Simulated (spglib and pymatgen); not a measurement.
Space group I4/m (No. 87); a = b = 5.664 Å, c = 8.103 Å, α = β = γ = 90.00°

| atom | site | symmetry | x | y | z |
|---|---|---|---|---|---|
| Sr | 4d | -4.. | 0.0000 | 0.5000 | 0.2500 |
| Zn | 2b | 4/m.. | 0.0000 | 0.0000 | 0.5000 |
| Mo | 2a | 4/m.. | 0.0000 | 0.0000 | 0.0000 |
| O | 8h | m.. | 0.2008 | 0.2783 | 0.0000 |
| O | 4e | 4.. | 0.0000 | 0.0000 | 0.2398 |

### Question
With the formal charges Sr +2, Zn +2, Mo +6, O -2, give the electrostatic site potentials and the Ewald energy per formula unit.

### Answer
Ewald energy -389.36 eV per Sr2ZnMoO6 (-37568 kJ/mol). Potentials: Sr (4d) -19.62 V, Zn (2b) -28.83 V, Mo (2a) -59.23 V, O (8h) 23.92 V, O (4e) 23.97 V (zero of potential: the cell average). This is the point-charge term alone, without repulsion, polarisation or covalency.

The structure is the DFT-relaxed one (GGA, GGA+U or r2SCAN) of Materials Project entry mp-1079971. By spglib and pymatgen, symprec 0.01 Å.
